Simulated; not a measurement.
# MoSeS (layered bulk) (P6_3mc): a band-gap study from PBE to G0W0 at the band limit, part 2 of 2

Wanted: the gap of MoSeS (layered bulk) (P6_3mc) by functionals, hybrids and G0W0, carried to the basis limit, with what remains uncertain.

Density functionals, hybrids, G0W0, plane waves, PAW. Known limits of the many-body steps: not at the basis limit; no spin-orbit coupling.

So far. Step 3 (PBE bands): The gap is indirect, with the least direct gap 0.88 eV higher. The pressure of 4 GPa says that this functional would expand the cell; it is kept. Step 4 (PBE+SOC): The gap stands −0.01 eV against PBE.

The structure was built from a prototype and need not be the compound's stable phase.

## Step 5: HSE06

The screened hybrid is the usual rung above semilocal functionals: a quarter of exact exchange, cut off beyond a few ångström.

This step: DFT, HSE06, plane waves, PAW; PAW set soft_1.

Contents of input.yaml:

```yaml
crystal:
  lattice:
    - [3.2117081741, 0.0, 0.0]
    - [-1.605854087, 2.7814208683, 0.0]
    - [0.0, 0.0, 12.3783241686]
  atoms:
    - { symbol: Mo, position: [0.3333333333, 0.6666666667, 0.254899599] }
    - { symbol: S, position: [0.6666666667, 0.3333333333, 0.3784740593] }
    - { symbol: Se, position: [0.6666666667, 0.3333333333, 0.1166263416] }
    - { symbol: Mo, position: [0.6666666667, 0.3333333333, 0.754899599] }
    - { symbol: S, position: [0.3333333333, 0.6666666667, 0.8784740593] }
    - { symbol: Se, position: [0.3333333333, 0.6666666667, 0.6166263416] }
kpoints:
  mp_grid: { grid: [6, 6, 2] }
  band_path:
    path:
      - [0.0, 0.0, 0.0]
      - [0.5, 0.0, 0.0]
      - [0.33333333, 0.33333333, 0.0]
      - [0.0, 0.0, 0.5]
      - [0.5, 0.0, 0.5]
      - [0.33333333, 0.33333333, 0.5]
      - [0.1666666667, 0.1666666667, 0.0]
    npoints: 1
hamiltonian:
  xc: hse06
  pseudopotentials: { kind: paw, paw: { folder: soft_1 } }
scf:
  occupations: { method: fixed }
  n_extra_bands: 6
output:
  eigenvalues: true
```

Launch:

```
$ dft run input.yaml --threads 3 --pin off --max-ram 92160MiB --backend cuda --events-out ev --progress --plain --runs-dir out --devices 1 --max-vram 13GiB
```

Numbers of over 12 decimals in the logs are rounded to 6 here.

Log:

```text
[...]
GPUs: using 1 of 1 available (devices: 1).
[...]
davidson cushion auto → on  (no smearing: the cushion is to keep the highest requested band from converging to the state above it; pin scf.eigensolver.cushion to override)
[...]
GPU FFT provider: cuFFT
GPU libraries: cuBLAS 13.8.2, cuFFT 12.4.0, cuSOLVER 12.3.4
Crystal: 6 atoms, lattice volume = 110.577 Å³
Basis set: ecut = 420 eV, 2225 PW (Γ)
[...]
Fermi energy:    11.795290 eV
[...]
--- Band table (eV; the first three rows and the last of 14) ---
  k-point 0: bands = [... 32 lower, 9.8941, 10.1194, 10.9454, 11.7953, 14.6947, 14.6947, 14.7060, 14.7060, ... 2 higher]
  k-point 1: bands = [... 32 lower, 9.8595, 9.8595, 11.5563, 11.5563, 14.6938, 14.6938, 14.6938, 14.6938, ... 2 higher]
  k-point 2: bands = [... 32 lower, 9.6234, 10.2135, 10.7666, 10.9409, 13.8432, 14.2538, 14.3210, 14.5707, ... 2 higher]
  k-point 13: bands = [... 32 lower, 8.5777, 8.5777, 11.1304, 11.1304, 13.3165, 13.3165, 14.5724, 14.5724, ... 2 higher]
[key lines of the parts left out:]
Free energy (F): -22666.919831 eV
```

Elapsed: 33 s, on 1 × NVIDIA H100 80GB HBM3 (shared by 6 runs) with 3 threads of AMD EPYC 7R13 (Zen 3), shared host; peak memory 1.4 GiB; 49 s of CPU time.

Numbers from this step:

```
gap                  : 1.211 eV
valence top at       : Γ
conduction bottom at : k = (0.167, 0.167, 0.000)
least direct gap     : 2.053 eV
```

The gap stands +0.50 eV against PBE.

## Step 6: G0W0, 9×9×2 mesh, 116 empty bands, screening to 60 eV, PAW set soft_1 files

G0W0 replaces the xc potential by the self-energy, built once from these orbitals. Only a window of levels is corrected, while the sums run over the empty bands that the input names. This step takes PAW set soft_1 files.

This step: G0W0 on PBE, plane waves, PAW; PAW set soft_1.

Edit input.yaml of step 5 so:

```diff
@@ -13,15 +13,5 @@
 kpoints:
-  mp_grid: { grid: [6, 6, 2] }
-  band_path:
-    path:
-      - [0.0, 0.0, 0.0]
-      - [0.5, 0.0, 0.0]
-      - [0.33333333, 0.33333333, 0.0]
-      - [0.0, 0.0, 0.5]
-      - [0.5, 0.0, 0.5]
-      - [0.33333333, 0.33333333, 0.5]
-      - [0.1666666667, 0.1666666667, 0.0]
-    npoints: 1
+  mp_grid: { grid: [9, 9, 2] }
 hamiltonian:
-  xc: hse06
+  xc: pbe
   pseudopotentials: { kind: paw, paw: { folder: soft_1 } }
@@ -29,4 +19,7 @@
   occupations: { method: fixed }
-  n_extra_bands: 6
-output:
-  eigenvalues: true
+gw:
+  n_empty_bands: 116
+  ecut_chi: 60
+  qp_bands: [v2, c2]
+  qp_kpoints: band_edges
+  screening: { model: contour_deformation }
```

Log:

```text
GPUs: using 1 of 1 available (devices: 1).
[...]
GPU FFT provider: cuFFT
GPU libraries: cuBLAS 13.8.2, cuFFT 12.4.0, cuSOLVER 12.3.4
Crystal: 6 atoms, lattice volume = 110.577 Å³
Basis set: ecut = 420 eV, 2225 PW (Γ)
Bands: 44, of which v1, the nominal top of the filled ones, is band 36 counted from 1 (35 counted from 0)
Symmetry: 12 space group operations
[...]
k-points: 24 of 162
[...]
1    38     14.3592   -13.8821    -3.8633   -18.5080  0.7421    15.1360    15.1218  root
[...]
23    35     11.4973   -18.9170     0.7888   -18.5604  0.7452    11.9277    11.9295  root
    23    36     11.4973   -18.9170     0.7888   -18.5604  0.7452    11.9277    11.9295  root
    23    37     13.2146   -16.1124    -3.5003   -20.4636  0.7402    14.0785    14.0655  root
    23    38     13.2146   -16.1124    -3.5003   -20.4636  0.7402    14.0785    14.0655  root
[key lines of the parts left out:]
SCF converged after 10 iterations
Free energy (F): -22658.940520 eV
Fermi energy:    12.149083 eV
```

Wall time 60 s (1 × NVIDIA H100 80GB HBM3 (shared by 6 runs) with 3 threads); peak memory 1.3 GiB; 1.7 min of CPU time.

This step gave:

- bands summed: 152
- RPA ε∞ on this mesh (eigenvalues): 7.972, 16.39, 16.39
- plane waves in the screening matrix: 111
- G0W0 gap on the mesh: 1.016 eV
- k of the valence top: 0, 0, 0
- k of the conduction bottom: 0.1111, 0.2222, 0
- starting gap on the mesh: 0.7897 eV
- least direct G0W0 gap on the computed points: 1.982 eV

The gap on the mesh goes from 0.79 eV to 1.02 eV, a correction of +0.23 eV. Between the two edge states, bare exchange in place of the xc potential would open the gap by 4.51 eV, and correlation takes back 4.28 eV. The start differs from the 0.71 eV found before because this mesh misses an edge.

## Step 7: G0W0, 9×9×2 mesh, 461 empty bands, screening to 150 eV, PAW set soft_1 files

Another rung: the empty bands reach about as high as the screening cutoff, so the two stay in balance.

Edit input.yaml of step 6 so:

```diff
@@ -20,4 +20,4 @@
 gw:
-  n_empty_bands: 116
-  ecut_chi: 60
+  n_empty_bands: 461
+  ecut_chi: 150.0
   qp_bands: [v2, c2]
```

Log:

```text
GPUs: using 1 of 1 available (devices: 1).
[...]
GPU FFT provider: cuFFT
GPU libraries: cuBLAS 13.8.2, cuFFT 12.4.0, cuSOLVER 12.3.4
Crystal: 6 atoms, lattice volume = 110.577 Å³
Basis set: ecut = 420 eV, 2225 PW (Γ)
Bands: 44, of which v1, the nominal top of the filled ones, is band 36 counted from 1 (35 counted from 0)
Symmetry: 12 space group operations
[...]
k-points: 24 of 162
[...]
GPU buffer pool allocated for 51840 grid points (all kernels)
[...]
SCF iter   1: F=—  HF=-22660.506283 eV  |F-HF|=—  |Δ(HF+E_count)|=         —  Δρ=5.07e-2  dr2=5.51e0  ethr=3.10e-3  ⟨swp⟩=4.9  Hψ=3647  notcnv=0  defer=114
[...]
SCF iter  10: F=-22658.940520 eV  HF=-22658.940520 eV  |F-HF|=7.13e-9  |Δ(HF+E_count)|=   4.23e-7  Δρ=3.64e-6  dr2=1.07e-8  ethr=1.39e-10  ⟨swp⟩=10.1  Hψ=3973  notcnv=0
SCF 1 converged in 10 iterations: F = -22658.940520 eV  dr2 = 1.07e-8
[...]
G₀W₀ screening: q 1/24
[... further progress lines ...]
[...]
SCF converged after 10 iterations
Free energy (F): -22658.940520 eV
[...]
Internal energy: -22658.940520 eV  (E = F + TS)
E sigma→0 (E₀):  -22658.940520 eV
Fermi energy:    12.149083 eV
[...]
--- Band table (eV; the first three rows and the last of 24) ---
  k-point 0: bands = [... 32 lower, 10.4195, 10.6528, 11.4500, 12.1491, 14.3586, 14.3586, 14.3694, 14.3694, ... 4 higher]
  k-point 1: bands = [... 32 lower, 10.3901, 10.3901, 11.9534, 11.9534, 14.3592, 14.3592, 14.3592, 14.3592, ... 4 higher]
  k-point 2: bands = [... 32 lower, 10.3609, 10.7639, 11.4779, 11.7851, 14.0886, 14.1638, 14.2678, 14.2825, ... 4 higher]
  k-point 23: bands = [... 32 lower, 9.3237, 9.3237, 11.4973, 11.4973, 13.2146, 13.2146, 14.2441, 14.2441, ... 4 higher]
[...]
bands read: the sum over 497 bands ends inside a degenerate multiplet in 13 slots, whose members it reads at an even weight; the widest, k=1: bands 495 to 498 (counted from 1) at 3/4 each
[...]
0    35     11.4500   -18.4061     1.3568   -16.6985  0.7485    11.0974    11.0993  root
     0    36     12.1491   -19.6595     0.3644   -19.2186  0.7384    12.0725    12.0726  root
     0    37     14.3586   -13.9177    -4.3626   -18.5520  0.7363    14.6318    14.6303  root
     0    38     14.3586   -13.9177    -4.3626   -18.5520  0.7363    14.6318    14.6303  root
     1    35     11.9534   -19.3257     0.6446   -18.5349  0.7415    11.8070    11.8072  root
     1    36     11.9534   -19.3257     0.6446   -18.5349  0.7415    11.8070    11.8072  root
     1    37     14.3592   -13.8821    -4.3617   -18.5080  0.7347    14.6250    14.6235  root
     1    38     14.3592   -13.8821    -4.3617   -18.5080  0.7347    14.6250    14.6235  root
     2    35     11.4779   -18.4862     1.3967   -16.7229  0.7503    11.1092    11.1111  root
     2    36     11.7851   -19.4807     0.5752   -18.8126  0.7383    11.6922    11.6923  root
     2    37     14.0886   -13.9125    -4.2458   -18.3810  0.7383    14.3123    14.3113  root
     2    38     14.1638   -13.8523    -4.2719   -18.3616  0.7457    14.4023    14.4012  root
     3    35     11.7063   -19.2679     0.7950   -18.3151  0.7410    11.5482    11.5485  root
     3    36     11.7063   -19.2679     0.7950   -18.3151  0.7410    11.5482    11.5485  root
     3    37     14.1381   -13.9439    -4.2977   -18.4956  0.7431    14.3934    14.3921  root
     3    38     14.1381   -13.9439    -4.2977   -18.4956  0.7431    14.3934    14.3921  root
     4    35     10.9481   -19.1170     1.0453   -17.9583  0.7311    10.8345    10.8347  root
     4    36     10.9981   -18.8532     1.3651   -17.2495  0.7367    10.7586    10.7596  root
     4    37     13.2800   -13.8094    -4.0151   -18.0530  0.7455    13.5094    13.5086  root
     4    38     13.8467   -14.3486    -4.0987   -18.6769  0.7341    14.0772    14.0763  root
     6    35     10.5728   -19.3585     1.5312   -17.5420  0.7413    10.2860    10.2876  root
     6    36     10.6682   -18.9152     1.2005   -17.5967  0.7288    10.5500    10.5503  root
     6    37     13.3580   -14.3757    -4.2533   -18.9298  0.7365    13.6603    13.6587  root
     6    38     13.6113   -15.3423    -4.2953   -19.9758  0.7293    13.9518    13.9495  root
[...]
22    35     11.4073   -18.7603     0.3893   -18.3292  0.7375    11.3656    11.3656  root
    22    36     11.6200   -19.2241     0.2656   -18.9391  0.7379    11.6007    11.6007  root
    22    37     13.2124   -16.1260    -3.9919   -20.4795  0.7298    13.5762    13.5741  root
    22    38     13.2124   -16.1260    -3.9919   -20.4795  0.7298    13.5762    13.5741  root
    23    35     11.4973   -18.9170     0.3248   -18.5604  0.7379    11.4656    11.4656  root
    23    36     11.4973   -18.9170     0.3248   -18.5604  0.7379    11.4656    11.4656  root
    23    37     13.2146   -16.1124    -3.9910   -20.4636  0.7299    13.5769    13.5749  root
    23    38     13.2146   -16.1124    -3.9910   -20.4636  0.7299    13.5769    13.5749  root
```

Elapsed: 2.8 min, on 1 × NVIDIA H100 80GB HBM3 (shared by 6 runs) with 3 threads; peak memory 2.6 GiB.

This step gave:

- bands summed: 497
- RPA ε∞ on this mesh (eigenvalues): 7.893, 15.78, 15.78
- plane waves in the screening matrix: 463
- q-points in the mesh: 162
- G0W0 gap on the mesh: 1.100 eV
- k of the valence top: 0, 0, 0
- k of the conduction bottom: 0.1111, 0.2222, 0
- starting gap on the mesh: 0.7897 eV
- Z at the valence top: 0.7384
- Z at the conduction bottom: 0.7483
- least direct G0W0 gap on the computed points: 1.973 eV

Against the run with 9×9×2 mesh, 116 empty bands, screening to 60 eV, PAW set soft_1 files, the gap moves by +0.08 eV.

Limits: finite bands, cutoff and mesh; no spin-orbit coupling. v1 is the top filled band, c1 the lowest empty one. The levels before and after the correction (eV, zero at the valence-band top of each column):

```
           conduction bottom  valence top
Kohn-Sham               0.79         0.00
     G0W0               1.10         0.00
```

```
                        level  occupation  energy (eV)
Kohn-Sham                Γ v2           2       -0.699
Kohn-Sham                Γ v1           2        0.000
Kohn-Sham             Γ c1-c2           0        2.209
Kohn-Sham  (0.111 0.222 0) v2           2       -1.316
Kohn-Sham  (0.111 0.222 0) v1           2       -1.290
Kohn-Sham  (0.111 0.222 0) c1           0        0.790
Kohn-Sham  (0.111 0.222 0) c2           0        1.585
     G0W0                Γ v2           2       -0.973
     G0W0                Γ v1           2        0.000
     G0W0             Γ c1-c2           0        2.558
     G0W0  (0.111 0.222 0) v2           2       -1.356
     G0W0  (0.111 0.222 0) v1           2       -1.398
     G0W0  (0.111 0.222 0) c1           0        1.100
     G0W0  (0.111 0.222 0) c2           0        1.961
```

How the two edges are built up, in eV (the quasiparticle level is the starting level plus Σx plus Σc less Vxc):

```
      run               edge  start      Σx     Σc     Vxc     Z     QP
152 bands        valence top  12.15  -19.66   0.89  -19.22  0.75  12.60
152 bands  conduction bottom  12.94  -13.74  -3.40  -17.81  0.76  13.61
497 bands        valence top  12.15  -19.66   0.36  -19.22  0.74  12.07
497 bands  conduction bottom  12.94  -13.74  -3.84  -17.81  0.75  13.17
```

## Step 8: The ladder

Times are wall times on 1 × NVIDIA H100 80GB HBM3 (shared by 6 runs) with 3 threads of AMD EPYC 7R13 (Zen 3), shared host, good to a factor of about two. G0W0 rows are gaps on the mesh, lowered by the amount that the mesh misses the start's edges, a rough step that assumes the same correction there.

```
                     level  gap (eV)  least direct gap (eV)     time
                       PBE      0.71                   1.59    8.8 s
                   PBE+SOC      0.70                   1.55     11 s
                     HSE06      1.21                   2.05     33 s
G0W0@PBE (116 empty bands)      0.93                      -     60 s
G0W0@PBE (461 empty bands)      1.02                      -  2.8 min
```

## Step 9: Adding up the best estimate

```
                                                                   term      eV  running total (eV)
                                             G0W0 on the mesh, top rung   1.100               1.100
to the limit, by a line in one over the bands through the two top rungs  +0.037               1.138
                                                band edges off the mesh  −0.081               1.056
                                            spin-orbit change, from PBE  −0.009               1.047
```

## Step 10: Outcome

* PBE gap: 0.71 eV, indirect
* HSE06: 1.21 eV
* G0W0, top rung on the mesh: 1.10 eV
* best estimate, G0W0@PBE with spin-orbit change: 1.05 eV
* GW settings of the top rung: 9×9×2 mesh, 461 empty bands, screening to 150 eV, PAW set soft_1 files
* known limits: one-shot GW, static lattice; one k mesh, untested

**Reading.** The best estimate for G0W0@PBE is 1.05 eV, indirect by PBE+SOC, against 0.70 eV at the start (both with spin-orbit coupling). The limit rests on the two highest rungs, unchecked by another pair. The term for edges off the mesh assumes that the correction there equals that on the mesh, which is rough. Among the functionals HSE06 comes nearest: +0.15 eV from the estimate without its spin-orbit term (1.06 eV). All runs took 5 min, 77 % of it in G0W0.

[Paths, hosts, dates, memory and timing lines, banners, echoed tables and standing remarks are left out of the program output.]

[Logs are printed without paths, hosts, clocks, repeated set-up lines and the standing remarks that a program may print on its own settings, such as how far it seeks lower states.]

[Runs of the session that timed out or met a known fault of the program may be left out.]

[Cells called generated may have been cut or substituted from an entry of the Crystallography Open Database or the Materials Project.]

[Hosts, paths, dates, database ids (printed as entryN), source tags and the programs' standing remarks are cut or masked in the printed files.]
